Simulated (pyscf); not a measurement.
Structures and frequencies: ωB97X-D3(BJ)/def2-SVP in PySCF.

Estimate by transition-state theory the rate constant of H₃C–CH(CH₃)–Al(Cl)–Cl + HCl -> H₃C–CH₂–CH₃ + Cl–Al(Cl)–Cl (singlet surface; Al–C, Cl–H broken, C–H, Al–Cl formed) at 298 K, with ωB97M-D3(BJ)/def2-TZVP energies (ideal gas, 1 atm, RRHO with modes under 100 cm⁻¹ raised to 100, one conformer, R ln 2 for chiral ones without a mode under 150 cm⁻¹; no tunnelling).

The electronic barrier is 3.5 kcal/mol and the thermal terms add +10.2, so ΔG‡ = 13.6 kcal/mol. With k_BT/h = 6.21e+12 s⁻¹ and RT = 0.592 kcal/mol, and a volume of 4.06e-20 cm³ per molecule at 1 atm, k = 2.5e-17 cm³ molecule⁻¹ s⁻¹. Wigner's tunnelling factor for 836i cm⁻¹ would be 1.68, likely too low at so high a frequency. A shift of 1 kcal/mol in the barrier changes k by a factor 5.4. On the reactant side the descent ends in an adduct with a Al–Cl contact, 11.2 kcal/mol under the separated species and 11.6 kcal/mol under the saddle at ωB97X-D3(BJ)/def2-TZVP. On the product side the descent ends in a complex, 6.1 kcal/mol under the separated species and 46.8 kcal/mol under the saddle at ωB97X-D3(BJ)/def2-TZVP. What is counted as formed (Al–Cl) is already present as a longer contact in the reactant adduct; forming that adduct is a step of its own. At ωB97X-D3(BJ)/def2-TZVP the barrier from the zero used here is 0.4 kcal/mol. One saddle was located; it need not be the lowest between these sides.
